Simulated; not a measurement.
**Whose spectrum is this?**

Method: PBE, independent particles, without spin-orbit coupling, line width 0.2 eV (Gaussian); metals get a typed carrier damping. The response is along the first axis of the cell.

```tsv
E (eV)	absorbance (%)
0.00	0.00
0.50	0.00
1.00	0.04
1.50	0.67
2.00	1.61
2.50	2.39
3.00	6.22
3.50	13.84
4.00	21.81
4.50	15.94
5.00	23.52
5.50	18.37
6.00	19.37
6.50	16.20
7.00	11.79
7.50	10.30
8.00	10.88
8.50	9.77
9.00	8.57
9.50	6.68
10.00	4.65
10.50	3.89
11.00	4.63
11.50	4.72
12.00	4.77
12.50	4.20
13.00	3.73
13.50	3.80
14.00	3.95
14.50	3.11
15.00	2.25
```

Which of these systems gave the spectrum?
A. SiSe2 sheet (P-3m1)
B. MoS2 sheet (P-6m2)
C. ZnBr2 sheet (P-3m1)
D. MoSe2 sheet (P-6m2)

A. SiSe2 sheet (P-3m1): least direct gap 1.09 eV, static polarisability 5.18 Å, strongest peak along the first axis at 4.94 eV. The others: MoSe2 sheet (P-6m2), least direct gap 1.45 eV, static polarisability 8.49 Å, strongest peak along the first axis at 3.13 eV; MoS2 sheet (P-6m2), least direct gap 1.67 eV, static polarisability 7.35 Å, strongest peak along the first axis at 2.83 eV; ZnBr2 sheet (P-3m1), least direct gap 3.54 eV, static polarisability 1.96 Å, strongest peak along the first axis at 6.61 eV.

Cells made by substitution are models, which may or may not match a known phase.

Wall times in the study that this comes from, which may hold more runs than are used here (PBE, 3 atoms, cutoff 420 eV), on shared hosts:

| run | formula | k-mesh | dense mesh | hardware | wall time |
| --- | --- | --- | --- | --- | --- |
| cell relaxation | SiSe2 | 7×7×1 | – | 4 threads of AMD EPYC 9R45 (Zen 5) | 2.5 s |
| SCF and bands | SiSe2 | 7×7×1 | – | 4 threads of AMD EPYC 9R45 (Zen 5) | 0.84 s |
| SCF and optical response | SiSe2 | 7×7×1 | 18×18×1 | 4 threads of AMD EPYC 9R45 (Zen 5) | 7.6 s |
| cell relaxation | MoSe2 | 8×8×1 | – | 4 threads of Intel Xeon 6975P-C (Granite Rapids) | 7.3 s |
| SCF and bands | MoSe2 | 8×8×1 | – | 4 threads of Intel Xeon 6975P-C (Granite Rapids) | 2.4 s |
| SCF and optical response | MoSe2 | 8×8×1 | 21×21×1 | 4 threads of Intel Xeon 6975P-C (Granite Rapids) | 20 s |
| cell relaxation | MoS2 | 8×8×1 | – | 4 threads of Intel Xeon Platinum 8488C (Sapphire Rapids) | 4.5 s |
| SCF and bands | MoS2 | 8×8×1 | – | 4 threads of Intel Xeon Platinum 8488C (Sapphire Rapids) | 1.9 s |
| SCF and optical response | MoS2 | 8×8×1 | 21×21×1 | 4 threads of Intel Xeon Platinum 8488C (Sapphire Rapids) | 14 s |
| cell relaxation | ZnBr2 | 7×7×1 | – | 4 threads of Intel Xeon Platinum 8488C (Sapphire Rapids) | 7.6 s |
| SCF and bands | ZnBr2 | 7×7×1 | – | 4 threads of Intel Xeon Platinum 8488C (Sapphire Rapids) | 2.8 s |
| SCF and optical response | ZnBr2 | 7×7×1 | 18×18×1 | 4 threads of Intel Xeon Platinum 8488C (Sapphire Rapids) | 23 s |

[Logs are printed without paths, hosts, clocks, repeated set-up lines and the standing remarks that a program may print on its own settings, such as how far it seeks lower states.]
